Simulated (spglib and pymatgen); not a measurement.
Space group Cmce (No. 64); a = 5.7240 Å, b = 12.5671 Å, c = 5.8137 Å, α = β = γ = 90.00°

```json
[
 {"atom": "Sr", "site": "8f", "symmetry": "m..", "x": "0.0000", "y": "0.3531", "z": "0.0122"},
 {"atom": "Sn", "site": "4a", "symmetry": "2/m..", "x": "0.0000", "y": "0.0000", "z": "0.0000"},
 {"atom": "O", "site": "8f", "symmetry": "m..", "x": "0.0000", "y": "0.3373", "z": "0.4529"},
 {"atom": "O", "site": "8e", "symmetry": ".2.", "x": "0.2500", "y": "0.0170", "z": "0.2500"}
]
```

Question: Expand the sites to the full conventional cell.

Answer: 28 atoms, in fractional coordinates:

| atom | x | y | z |
|---|---|---|---|
| Sr | 0.0000 | 0.1469 | 0.5122 |
| Sr | 0.0000 | 0.3531 | 0.0122 |
| Sr | 0.0000 | 0.6469 | 0.9878 |
| Sr | 0.0000 | 0.8531 | 0.4878 |
| Sr | 0.5000 | 0.1469 | 0.9878 |
| Sr | 0.5000 | 0.3531 | 0.4878 |
| Sr | 0.5000 | 0.6469 | 0.5122 |
| Sr | 0.5000 | 0.8531 | 0.0122 |
| Sn | 0.0000 | 0.0000 | 0.0000 |
| Sn | 0.0000 | 0.5000 | 0.5000 |
| Sn | 0.5000 | 0.0000 | 0.5000 |
| Sn | 0.5000 | 0.5000 | 0.0000 |
| O | 0.0000 | 0.1627 | 0.9529 |
| O | 0.0000 | 0.3373 | 0.4529 |
| O | 0.0000 | 0.6627 | 0.5471 |
| O | 0.0000 | 0.8373 | 0.0471 |
| O | 0.5000 | 0.1627 | 0.5471 |
| O | 0.5000 | 0.3373 | 0.0471 |
| O | 0.5000 | 0.6627 | 0.9529 |
| O | 0.5000 | 0.8373 | 0.4529 |
| O | 0.2500 | 0.0170 | 0.2500 |
| O | 0.2500 | 0.4830 | 0.7500 |
| O | 0.2500 | 0.5170 | 0.2500 |
| O | 0.2500 | 0.9830 | 0.7500 |
| O | 0.7500 | 0.0170 | 0.2500 |
| O | 0.7500 | 0.4830 | 0.7500 |
| O | 0.7500 | 0.5170 | 0.2500 |
| O | 0.7500 | 0.9830 | 0.7500 |

The structure is the DFT-relaxed one (GGA, GGA+U or r2SCAN) of Materials Project entry mp-4941. (spglib and pymatgen; tolerance 0.01 Å.)
